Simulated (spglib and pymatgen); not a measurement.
The cell below is in an arbitrary setting: basis, origin, orientation and order of atoms are not standard.

```yaml
crystal:
  lattice:
    - [1.56144, 10.63652, -0.69784]
    - [-1.87641, 11.00981, -2.70054]
    - [0.27746, -9.06996, 5.80686]
  atoms:
    - { symbol: Fe, position: [0.63399, 0.79926, 0.68963] }
    - { symbol: Fe, position: [0.13399, 0.29926, 0.18963] }
    - { symbol: Fe, position: [0.63399, 0.29926, 0.68963] }
    - { symbol: Mn, position: [0.13399, 0.79926, 0.18963] }
    - { symbol: Nd, position: [0.37807, 0.55518, 0.44555] }
    - { symbol: Nd, position: [0.38991, 0.04334, 0.43371] }
    - { symbol: Si, position: [0.00933, 0.42392, 0.81429] }
    - { symbol: Si, position: [0.02448, 0.90877, 0.79914] }
    - { symbol: Si, position: [0.74350, 0.68975, 0.08012] }
    - { symbol: Si, position: [0.75865, 0.17460, 0.06497] }
```

**Question.** Find the space group, the conventional cell and the occupied Wyckoff positions.

**Answer.** Tetragonal, point group -42m, Pearson symbol tP10; the primitive cell holds 10 atoms. Sites, in one of the equivalent choices of origin:

Space group P-4m2 (No. 115); a = 3.996 Å, b = 3.996 Å, c = 10.005 Å, α = 90.00°, β = 90.00°, γ = 90.00°

```json
[
 {"atom": "Nd", "site": "2g", "symmetry": "2mm.", "x": "0.0000", "y": "0.5000", "z": "0.2559"},
 {"atom": "Mn", "site": "1b", "symmetry": "-4m2", "x": "0.5000", "y": "0.5000", "z": "0.0000"},
 {"atom": "Fe", "site": "1d", "symmetry": "-4m2", "x": "0.0000", "y": "0.0000", "z": "0.5000"},
 {"atom": "Fe", "site": "1a", "symmetry": "-4m2", "x": "0.0000", "y": "0.0000", "z": "0.0000"},
 {"atom": "Fe", "site": "1c", "symmetry": "-4m2", "x": "0.5000", "y": "0.5000", "z": "0.5000"},
 {"atom": "Si", "site": "2g", "symmetry": "2mm.", "x": "0.5000", "y": "0.0000", "z": "0.1247"},
 {"atom": "Si", "site": "2g", "symmetry": "2mm.", "x": "0.5000", "y": "0.0000", "z": "0.3905"}
]
```

Coordinates from mp-1220437 of the Materials Project (computed, not measured). Analysis: spglib and pymatgen, 0.01 Å.
